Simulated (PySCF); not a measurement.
Gas-phase reaction: Si2C + 3 CO2 = Si2O2 + 4 CO

Computed with PySCF and rigid-rotor harmonic-oscillator thermochemistry at 1 bar. S°(298 K) at PBE0/def2-TZVP differs from the NASA 1993 table for Si2C (+23 J/mol/K); whether the harmonic model or the table's entry is off was not settled. † marks an energy on the PBE0/def2-TZVP geometry and frequencies; other levels use their own. MP2 and CCSD(T) freeze the core. 6-31G* has spherical d functions here. All species are closed-shell singlets. Si2O2: computed as isolated molecules; such fragments, hydroxides, amides, oligomers or adducts are transient or little studied in the gas. MP2 isn't extrapolated to the basis-set limit; its ΔH°(298 K) is -112.2 kJ in def2-SVP and -189.0 kJ in def2-TZVPP. CCSD(T) isn't extrapolated to the basis-set limit; its ΔH°(298 K) is -171.5 kJ in def2-SVP and -249.3 kJ in def2-TZVPP. The harmonic model lacks anharmonicity and excited electronic states, which grow with temperature; levels with a mode under 35 cm⁻¹ are left out. Warning, large T1 diagnostic: Si2C (CCSD(T)/def2-SVP†). Warning, point group unlike the PBE0 one: Si2C (HF/6-31G*).

```tsv
level	ΔE electronic, kJ	ΔH°(298 K), kJ	ΔS°(298 K), J/K	ΔG°(800 K), kJ
CCSD(T)/def2-SVP†	-149	-171	155	-299
CCSD(T)/def2-TZVPP†	-226	-249	155	-377
HF/6-31G*	-303	-328	165	-462
M06-2X/def2-TZVP†	-216	-239	155	-366
MP2/def2-SVP†	-89	-112	155	-240
PBE0/def2-SVP†	11	-12	155	-139
LDA/def2-TZVP†	50	27	155	-100
```
ΔH° is lowest at HF/6-31G* and highest at LDA/def2-TZVP†. No reference value is set beside these.
